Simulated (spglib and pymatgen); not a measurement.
Space group R-3m, hexagonal axes (No. 166); a = b = 4.3686 Å, c = 35.7872 Å, α = β = 90.00°, γ = 120.00°

```tsv
atom	site	symmetry	x	y	z
K	3b	-3m	0.0000	0.0000	0.5000
Cd	6c	3m	0.0000	0.0000	0.0909
Cd	6c	3m	0.0000	0.0000	0.3018
P	6c	3m	0.0000	0.0000	0.2295
P	3a	-3m	0.0000	0.0000	0.0000
```

### Question
Decompose the zone-centre vibrations into irreducible representations and say which are IR or Raman active.

### Answer
Point group -3m, 8 atoms in the primitive cell, 24 modes. Γ = 3A1g + 3Eg + 5A2u + 5Eu. Acoustic: A2u + Eu. IR active: 4A2u + 4Eu. Raman active: 3A1g + 3Eg. Silent: none. (Labels as in phonopy's character tables, standard setting.)

Structure: Materials Project mp-1080467, relaxed with DFT. (spglib and pymatgen; tolerance 0.01 Å.)
